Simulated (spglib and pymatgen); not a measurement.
Sr5In3 in I4/mcm

Space group I4/mcm (No. 140); a = b = 8.770 Å, c = 16.523 Å, α = β = γ = 90.00°

| atom | site | symmetry | x | y | z |
|---|---|---|---|---|---|
| Sr | 16l | ..m | 0.1765 | 0.3235 | 0.1448 |
| Sr | 4c | 4/m.. | 0.0000 | 0.0000 | 0.0000 |
| In | 8h | m.2m | 0.3865 | 0.1135 | 0.0000 |
| In | 4a | 422 | 0.0000 | 0.0000 | 0.2500 |

Problem. List all atoms of the conventional cell.

Solution. 32 atoms, in fractional coordinates:

```csv
atom,x,y,z
Sr,0.1765,0.3235,0.1448
Sr,0.1765,0.3235,0.8552
Sr,0.1765,0.6765,0.3552
Sr,0.1765,0.6765,0.6448
Sr,0.3235,0.1765,0.3552
Sr,0.3235,0.1765,0.6448
Sr,0.3235,0.8235,0.1448
Sr,0.3235,0.8235,0.8552
Sr,0.6765,0.1765,0.1448
Sr,0.6765,0.1765,0.8552
Sr,0.6765,0.8235,0.3552
Sr,0.6765,0.8235,0.6448
Sr,0.8235,0.3235,0.3552
Sr,0.8235,0.3235,0.6448
Sr,0.8235,0.6765,0.1448
Sr,0.8235,0.6765,0.8552
Sr,0.0000,0.0000,0.0000
Sr,0.0000,0.0000,0.5000
Sr,0.5000,0.5000,0.0000
Sr,0.5000,0.5000,0.5000
In,0.1135,0.3865,0.5000
In,0.1135,0.6135,0.0000
In,0.3865,0.1135,0.0000
In,0.3865,0.8865,0.5000
In,0.6135,0.1135,0.5000
In,0.6135,0.8865,0.0000
In,0.8865,0.3865,0.0000
In,0.8865,0.6135,0.5000
In,0.0000,0.0000,0.2500
In,0.0000,0.0000,0.7500
In,0.5000,0.5000,0.2500
In,0.5000,0.5000,0.7500
```

The structure is the DFT-relaxed one (GGA, GGA+U or r2SCAN) of Materials Project entry mp-570362. Worked out with spglib and pymatgen to 0.01 Å.
